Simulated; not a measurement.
C2H4 (SMILES [CH]C): geometry of the low-spin state from B3LYP-D3(BJ)/def2-TZVP.
(charge 0, multiplicity 1):
```xyz
6

C      0.75921    -0.41551     0.04138
C     -0.55691     0.18062    -0.08390
H      1.48075     0.42277     0.10174
H     -0.64873     0.29310     1.03002
H     -1.36220    -0.49428    -0.37683
H     -0.68364     1.18774    -0.49980
```
The high-spin state stands at its own minimum; R- takes a restricted low-spin state.

Codes used: the program with Gaussian orbitals. Each number belongs to the level named beside it.

The gap E(multiplicity 1) − E(multiplicity 3) (kcal/mol) and the share of exact exchange:

| functional | exact exchange (%) | value |
|---|---|---|
| R-PBE/def2-TZVPP | 0 | 6.92 |
| R-PBE0/def2-TZVPP | 25 | 9.55 |
| R-B3LYP/def2-TZVPP | 20 | 4.73 |
| R-BHLYP/def2-TZVPP | 50 | 7.23 |
| R-r2SCAN/def2-TZVPP | 0 | 13.28 |

Q: Take the value as linear in the share of exact exchange along PBE and PBE0. Give the slope, say whether the sign turns, and set the other functionals against that line.

A: 
Slope: (9.55 − (6.92))/2.5 = 1.06 kcal/mol for each 10 %. The line keeps its sign from 0 to 100 %. At 50 % it gives 12.2 kcal/mol. From B3LYP to BHLYP the slope is (7.23 − (4.73))/3 = 0.83 for each 10 %. BHLYP, at 50 %, lies -5.0 from the PBE line. B3LYP, at 20 %, lies -4.3 from the PBE line. r2SCAN, with none, stands 6.4 from PBE.

Doubts at one or more of the structures used: a restricted determinant that unrestricted orbitals would lower (R-PBE/def2-TZVPP, R-PBE0/def2-TZVPP, R-B3LYP/def2-TZVPP, R-BHLYP/def2-TZVPP, R-r2SCAN/def2-TZVPP).
